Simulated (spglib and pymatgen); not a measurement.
Film: TbBi2IO4, P4/mmm (No. 123), a = b = 3.9545 Å, c = 9.7372 Å, α = β = γ = 90.00°.

Substrate: Ge, Fd-3m, origin choice 1 (No. 227), a = b = c = 5.6749 Å, α = β = γ = 90.00°; face (111).

### Question
Find a small coincidence cell for low-index faces of TbBi2IO4 on Ge (111), and its misfit.

### Answer
One answer among several that fit: lattice matching after Zur and McGill, cells up to 250 Å², about 3 % in length and 1 % in angle, strain as put on the film; geometry alone, chemistry at the interface ignored.

```
film face  film meshes  substrate meshes  area (Å²)  side 1 (Å)  side 2 (Å)  angle (°)  strain 1 (%)  strain 2 (%)
---------  -----------  ----------------  ---------  ----------  ----------  ---------  ------------  ------------
(001)                7                 8      111.6        4.01       27.80       90.0          +1.5          +0.4
(100)                5                14      195.2        4.01       48.65       90.0          +1.5          -0.1
(110)             none                 –          –           –           –          –             –             –
(101)                2                 6       83.7        4.01       20.85       90.0          +1.5          -0.8
```

Ge: The structure is the DFT-relaxed one (GGA, GGA+U or r2SCAN) of Materials Project entry mp-32.

Coordinates from mp-552857 of the Materials Project (computed, not measured). Analysis: spglib and pymatgen, 0.01 Å.
